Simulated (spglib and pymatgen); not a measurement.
Na₄Sr₂SiAs₄: monoclinic, a = 9.6368 Å, b = 16.6240 Å, c = 7.4937 Å, α = 90.00°, β = 90.81°, γ = 90.00°.

Task: Compute d for (2 1 -2) and (313) and their interplanar angle.

Result: d(2 1 -2) = 2.931 Å, d(313) = 1.945 Å, angle between normals 102.7°; both lie in the zone [5 -12 -1].

Task: Compute d for (-1 3 0) and (201) and their interplanar angle.

Result: d(-1 3 0) = 4.804 Å, d(201) = 4.027 Å, angle between normals 114.9°; both lie in the zone [3 1 -6].

Task: Give the spacings of the planes (130) and (2 -1 2) and the angle between them.

Result: d(130) = 4.804 Å, d(2 -1 2) = 2.893 Å, angle between normals 81.1°; both lie in the zone [6 -2 -7].

Coordinates from mp-1221154 of the Materials Project (computed, not measured). By spglib and pymatgen, symprec 0.01 Å.
